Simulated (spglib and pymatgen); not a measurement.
**SnIr in P6₃/mmc**

```cif
data_Ir2Sn2
_chemical_formula_sum 'Sn2 Ir2'
_space_group_name_H-M_alt 'P63/mmc'
_space_group_IT_number 194
_space_group_name_Hall '-P 6c 2c'
_cell_length_a 3.99409
_cell_length_b 3.99409
_cell_length_c 5.64292
_cell_angle_alpha 90.000
_cell_angle_beta 90.000
_cell_angle_gamma 120.000
loop_
_atom_site_label
_atom_site_type_symbol
_atom_site_symmetry_multiplicity
_atom_site_Wyckoff_symbol
_atom_site_fract_x
_atom_site_fract_y
_atom_site_fract_z
_atom_site_occupancy
Sn1 Sn 2 c 0.33333 0.66667 0.25000 1
Ir1 Ir 2 a 0.00000 0.00000 0.00000 1
```

Task: Decompose the zone-centre vibrations into irreducible representations and say which are IR or Raman active.

Result: Point group 6/mmm, 4 atoms in the primitive cell, 12 modes. Γ = B1g + E2g + 2A2u + B2u + 2E1u + E2u. Acoustic: A2u + E1u. IR active: A2u + E1u. Raman active: E2g. Silent: B1g + B2u + E2u. (Labels as in phonopy's character tables, standard setting.)

Coordinates from mp-20033 of the Materials Project (computed, not measured). By spglib and pymatgen, symprec 0.01 Å.
